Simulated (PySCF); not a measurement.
Gas-phase reaction: SnH₃Cl + HCl = SnCl₂ + 2 H₂

Computed with PySCF and rigid-rotor harmonic-oscillator thermochemistry at 1 bar. † marks an energy on the PBE0/def2-TZVP geometry and frequencies. MP2 freezes the core. All species are closed-shell singlets. B3LYP is the form with VWN-RPA correlation. Sn: scalar-relativistic def2 core potential, no spin-orbit coupling. SnH₃Cl: computed as isolated molecules; such fragments, hydroxides, amides, oligomers or adducts are transient or little studied in the gas. MP2 isn't extrapolated to the basis-set limit.

M06-2X/def2-TZVP† gives ΔH°(298 K) = -121 kJ.

What do B3LYP/def2-TZVP†, MP2/def2-SVP†, HF/def2-TZVP† give?

B3LYP/def2-TZVP†: -127 kJ; MP2/def2-SVP†: -76 kJ; HF/def2-TZVP†: -80 kJ. For scale, ΔH°(298 K) is -121 kJ at this level, -98 kJ at ωB97M-V/def2-TZVP†, and runs from -202 to -74 kJ over the 18 levels computed.
